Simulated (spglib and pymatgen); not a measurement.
Film: Zn2PtO4, Imma (No. 74), a = 5.8863 Å, b = 6.1427 Å, c = 8.6895 Å, α = β = γ = 90.00°.

Substrate: AlN, P6₃mc (No. 186), a = b = 3.1286 Å, c = 5.0170 Å, α = β = 90.00°, γ = 120.00°; face (100).

Q: How well do low-index faces of Zn2PtO4 match AlN (100)? Give a small common cell within about 3 % in length and 1 % in angle.

A: This is not unique; one that fits is lattice matching after Zur and McGill, cells up to 250 Å², about 3 % in length and 1 % in angle, strain as put on the film; geometry alone, chemistry at the interface ignored.

```
film face  film meshes  substrate meshes  area (Å²)  side 1 (Å)  side 2 (Å)  angle (°)  strain 1 (%)  strain 2 (%)
---------  -----------  ----------------  ---------  ----------  ----------  ---------  ------------  ------------
(100)                4                14      219.7        6.26       35.12       90.0          +1.9          +1.0
(010)             none                 –          –           –           –          –             –             –
(001)                3                 7      109.9        5.91       18.58       89.3          +0.4          +0.8
(110)                3                 7      109.9        5.91       18.58       89.3          -2.8          +1.9
```

AlN: Structure: Materials Project mp-661, relaxed with DFT.

The structure is the DFT-relaxed one (GGA, GGA+U or r2SCAN) of Materials Project entry mp-35647. By spglib and pymatgen, symprec 0.01 Å.
